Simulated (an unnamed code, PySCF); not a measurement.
CH3BrF2Si. Atoms are numbered in the order given.

```xyz
8

C     -1.5803    -1.6151     0.0000
Si     0.0689    -0.8044     0.0000
F      0.9274    -1.2500     1.2896
F      0.9274    -1.2500    -1.2896
Br    -0.0686     1.3947     0.0000
H     -2.1557    -1.3255     0.8922
H     -2.1557    -1.3255    -0.8922
H     -1.4627    -2.7105     0.0000
```

Geometry: r2SCAN-D4/def2-SVP.

Vertical ionisation energy (IE) and electron affinity (EA) in eV. Rows of orbital energies are one-electron estimates. Where ΔSCF, EOM or ADC give a negative EA the extra electron is unbound and the value depends on the basis.

```
level                                                                        IE     EA
------------------------------------------------------------------------  -----  -----
−ε(HOMO), −ε(LUMO), CAM-B3LYP/def2-TZVP (PySCF)                           10.33  -1.37
−ε(HOMO), −ε(LUMO), PBE/def2-TZVP (PySCF)                                  7.65   0.53
ΔSCF, CAM-B3LYP/def2-SVPD (unnamed code), final states of multiplicity 2 and 2      …      …
ΔSCF, PBE/def2-SVPD (unnamed code), final states of multiplicity 2 and 2        11.10  -0.85
```

**Question.** Some entries are withheld; supply them. (An estimate is asked for; the answer gives what the named calculation found.)

**Answer.** 
- ΔSCF, CAM-B3LYP/def2-SVPD (unnamed code), final states of multiplicity 2 and 2, IE: 11.56
- ΔSCF, CAM-B3LYP/def2-SVPD (unnamed code), final states of multiplicity 2 and 2, EA: -1.16

**Question.** What vertical singlet–triplet gap does ΔSCF give with CAM-B3LYP/def2-SVPD (unnamed code) and with PBE/def2-SVPD (unnamed code)? (Estimate from the structure and the level; the computed values follow.)

**Answer.** 7.39 and 6.93 eV (triplet above singlet where positive).
